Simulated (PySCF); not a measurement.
AlF, charge +1, doublet, geometry from GFN2-xTB (such geometries of metal compounds can be far from the true shape) (a state made from the parent by changing its charge; the spin is typed, not shown lowest); B3LYP/cc-pVTZ in PySCF.

PySCF was given this input:
```python
from pyscf import gto, scf, dft

mol = gto.M(
    atom='''
Al   -0.00000000   -0.00000000   -0.66021497
F     0.00000000    0.00000000    0.95364384
''',
    basis='cc-pvtz',
    charge=1,
    spin=1,
    verbose=4,
)

mf = dft.UKS(mol)
mf.xc = 'b3lyp'
mf.kernel()
```

What the program printed (banner, timings and long lists left out):

```
PySCF version 2.14.0

[INPUT] verbose = 4
[INPUT] num. atoms = 2
[INPUT] num. electrons = 21
[INPUT] charge = 1
[INPUT] spin (= nelec alpha-beta = 2S) = 1
[INPUT] symmetry False subgroup None
[INPUT] Mole.unit = angstrom
[INPUT] Symbol           X                Y                Z      unit          X                Y                Z       unit  Magmom
[INPUT]  1 Al     0.000000000000   0.000000000000  -0.660214970000 AA    0.000000000000   0.000000000000  -1.247625476638 Bohr   0.0
[INPUT]  2 F      0.000000000000   0.000000000000   0.953643840000 AA    0.000000000000   0.000000000000   1.802125677979 Bohr   0.0

nuclear repulsion = 38.363785787209
number of shells = 18
number of NR pGTOs = 101
number of NR cGTOs = 64
basis = cc-pvtz
ecp = {}

******** <class 'pyscf.dft.uks.UKS'> ********
method = UKS
initial guess = minao
damping factor = 0
level_shift factor = 0
DIIS = <class 'pyscf.scf.diis.CDIIS'>
diis_start_cycle = 1
diis_space = 8
diis_damp = 0
SCF conv_tol = 1e-09
SCF conv_tol_grad = None
SCF max_cycles = 50
direct_scf = True
direct_scf_tol = 1e-13
number electrons alpha = 11  beta = 10
XC library pyscf.dft.libxc version 7.1.2
    S. Lehtola, C. Steigemann, M. J. T. Oliveira, and M. A. L. Marques,  SoftwareX 7, 1–5 (2018)
XC functionals = b3lyp
    P. J. Stephens, F. J. Devlin, C. F. Chabalowski, and M. J. Frisch,  J. Phys. Chem. 98, 11623 (1994)
radial grids:
    Treutler-Ahlrichs [JCP 102, 346 (1995); DOI:10.1063/1.469408] (M4) radial grids

becke partition: Becke, JCP 88, 2547 (1988); DOI:10.1063/1.454033
pruning grids: <function nwchem_prune>
grids dens level: 3
symmetrized grids: False
atomic radii adjust function: <function treutler_atomic_radii_adjust>
small_rho_cutoff = 0
Set gradient conv threshold to 3.16228e-05
tot grids = 33448
init E= -342.362218974125

cycle= 1 E= -341.945421522815  delta_E= 0.417  |g|= 0.49  |ddm|= 0.812
cycle= 2 E= -341.18249640615  delta_E= 0.763  |g|= 1.55  |ddm|= 0.913
cycle= 3 E= -342.045492049904  delta_E= -0.863  |g|= 0.0385  |ddm|= 0.638
cycle= 4 E= -342.046053789216  delta_E= -0.000562  |g|= 0.0216  |ddm|= 0.0522
cycle= 5 E= -342.046192594089  delta_E= -0.000139  |g|= 0.00399  |ddm|= 0.0108
cycle= 6 E= -342.046202206937  delta_E= -9.61e-06  |g|= 0.000814  |ddm|= 0.00386
cycle= 7 E= -342.046202551412  delta_E= -3.44e-07  |g|= 0.000166  |ddm|= 0.000716
cycle= 8 E= -342.046202567021  delta_E= -1.56e-08  |g|= 2.2e-05  |ddm|= 0.000147
cycle= 9 E= -342.046202567299  delta_E= -2.78e-10  |g|= 6.15e-06  |ddm|= 2.29e-05
Extra cycle  E= -342.0462025673  delta_E= -2.27e-13  |g|= 6.9e-06  |ddm|= 5.6e-06
converged SCF energy = -342.0462025673  <S^2> = 0.75087303  2S+1 = 2.0008728
```
